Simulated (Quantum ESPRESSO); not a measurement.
Field gradients of Rb$_{3}$SbCl$_{6}$ from the PAW reconstruction of the field gradient on a scalar-relativistic PBE ground state (a modified build of Quantum ESPRESSO, JTH datasets), 25 Ha, k-mesh 4×4×4 through Γ:

```xyz
10
Lattice="0.0000 5.7008 5.7008 5.7008 0.0000 5.7008 5.7008 5.7008 0.0000" Properties=species:S:1:pos:R:3 pbc="T T T"
Rb     8.5512     8.5512     8.5512
Rb     2.8504     2.8504     2.8504
Rb     5.7008     5.7008     5.7008
Sb     0.0000     0.0000     0.0000
Cl     2.6388     5.7008     5.7008
Cl     8.7628     5.7008     5.7008
Cl     5.7008     2.6388     5.7008
Cl     5.7008     8.7628     5.7008
Cl     5.7008     5.7008     2.6388
Cl     5.7008     5.7008     8.7628
```
The cell comes from the Materials Project (a computed structure). It is Rb3SbCl6 in Fm-3m; whether this form has been observed was not checked. Stability against distortions was not tested.

Vzz is the sum of three terms, each taken along its main axis: the smooth valence density, the ions (nucleus and frozen core) with the augmentation charges of all other spheres, and the all-electron minus smooth density in the atom's own sphere. The split hangs on the datasets.  Cores are frozen. Against all-electron runs on small test molecules, this scheme's |Vzz| missed by −3 to −9 % on Cl.

| site | smooth valence density | ions and other spheres | own sphere | Vzz (a.u.) |
|---|---|---|---|---|
| Cl (atoms 5, 6, 7, 8, 9, 10) | -0.114 | 0.184 | ___ | ___ |

Task: What belongs in the gaps?

Result: 
- Cl (atoms 5, 6, 7, 8, 9, 10), own sphere: 0.840
- Cl (atoms 5, 6, 7, 8, 9, 10), Vzz (a.u.): 0.910
